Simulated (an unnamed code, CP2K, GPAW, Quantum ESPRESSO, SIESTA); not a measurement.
**Nb2CuS4 (P1, 7 atoms in the cell) computed with different codes at matched settings**

Self-consistent single point, at a second geometry (lattice scaled by 0.98). First geometry:

```yaml
crystal:
  lattice:
    - [3.39288, 0.00000, 0.00000]
    - [-1.69644, 2.93832, 0.00000]
    - [0.00000, 0.00000, 12.79903]
  atoms:
    - { symbol: Nb, position: [0.32368, 0.64435, 0.76137] }
    - { symbol: Nb, position: [0.98600, 0.01087, 0.24714] }
    - { symbol: Cu, position: [0.34191, 0.67219, 0.53450] }
    - { symbol: S, position: [0.34004, 0.66347, 0.36477] }
    - { symbol: S, position: [0.00034, 0.01445, 0.63279] }
    - { symbol: S, position: [0.02010, 0.01278, 0.87248] }
    - { symbol: S, position: [0.32125, 0.64855, 0.12095] }
```

Shared settings, as the unnamed code writes them: kpoints.mp_grid.grid = 5 5 2; scf.occupations.method = gaussian; scf.occupations.width = 0.05 eV. Potentials and cutoffs stand in the table.

```
code                                                                                                                                 model  ΔF from the first geometry (meV/atom)  pressure (GPa)  largest force (eV/Å)       cutoff
----------------  ------------------------------------------------------------------------------------------------------------------------  -------------------------------------  --------------  --------------------  -----------
GPAW                                                                         LDA (Perdew-Wang 92), GPAW PAW datasets LDA (gpaw-data 1.0.1)                                  -17.3            1.52                 2.487       850 eV
SIESTA            LDA PW92, numerical atomic orbitals DZP, PseudoDojo LDA standard norm-conserving potentials (rewritten from UPF to PSML)                                   -5.5            3.69                 2.713  grid 300 Ry
CP2K                                                  LDA (Pade form), GPW, DZVP-MOLOPT-SR-GTH basis, GTH-PADE potentials (GTH_POTENTIALS)                                  -16.2            1.84                 2.529  grid 600 Ry
Quantum ESPRESSO                                                                            LDA (PZ), PSlibrary PAW (LDA) pseudopotentials                                  -12.7            1.94                 2.562        55 Ry
unnamed                                                                                                LDA (PW92), PAW files made with PBE                                  -15.0            1.96                 2.538       420 eV
```

For Quantum ESPRESSO (by 0.4 GPa) the energy change implies a higher mean pressure, against the two pressures, than for the other programs: a sign of finite-basis (Pulay) stress.

Size of the force on each atom (eV/Å): Sizes of forces hide their directions.

| code | Nb1 | Nb2 | Cu3 | S4 | S5 | S6 | S7 |
|---|---|---|---|---|---|---|---|
| GPAW | 2.487 | 2.192 | 0.393 | 1.071 | 0.903 | 2.160 | 0.904 |
| SIESTA | 2.713 | 2.227 | 0.372 | 1.218 | 1.002 | 2.677 | 0.722 |
| CP2K | 2.529 | 2.211 | 0.529 | 1.086 | 0.941 | 2.309 | 0.830 |
| Quantum ESPRESSO | 2.562 | 2.228 | 0.398 | 1.205 | 0.951 | 2.319 | 0.840 |
| unnamed code | 2.538 | 2.217 | 0.391 | 1.190 | 0.937 | 2.262 | 0.861 |

On the unnamed code's run: spin polarisation is off; with an odd number of electrons in the cell that forces a metal, and a magnetic state may lie lower.

The spread over the programs that give each value: ΔF from the first geometry within 11.8 meV/atom; pressure within 2.17 GPa; largest force within 0.226 eV/Å.

SIESTA and CP2K use small atom-centred bases, whose incompleteness enters pressures, forces and empty levels differently from a plane-wave cutoff. The unnamed code's pressure is given at a fixed set of plane waves, as the other plane-wave codes print theirs; with its correction for the finite basis it is 2.00 GPa. The same LDA comes in different parametrisations, which differ slightly. In the pressure, SIESTA (by 1.75) lies more than 1 GPa from the median of the plane-wave programs. In the force vectors, GPAW (by 0.172), SIESTA (by 0.440) and CP2K (by 0.161) lie more than 0.08 eV/Å from the median of the plane-wave programs.

The shared mesh is coarse (it stands for a supercell whose shortest vector is 17 Å), so the values are not converged in it.

The starting cell comes from a database of computed structures (which also holds hypothetical and non-ambient phases and stackings), without a prior relaxation at this level. Its atoms were displaced at random from the sites of space group no. 156. For this run, on top of that: lattice scaled by 0.98.

Keys are those of the unnamed code.
